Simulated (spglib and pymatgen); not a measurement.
Space group Pm-3m (No. 221); a = b = c = 4.190 Å, α = β = γ = 90.00°

```csv
atom,site,symmetry,x,y,z
Sr,1a,m-3m,0.0000,0.0000,0.0000
B,6f,4m.m,0.2031,0.5000,0.5000
```

Q: Do the factor-group analysis of the Γ-point phonons.

A: Point group m-3m, 7 atoms in the primitive cell, 21 modes. Γ = A1g + Eg + T1g + T2g + 3T1u + T2u. Acoustic: T1u. IR active: 2T1u. Raman active: A1g + Eg + T2g. Silent: T1g + T2u. (Labels as in phonopy's character tables, standard setting.)

Coordinates from mp-242 of the Materials Project (computed, not measured). Analysis: spglib and pymatgen, 0.01 Å.
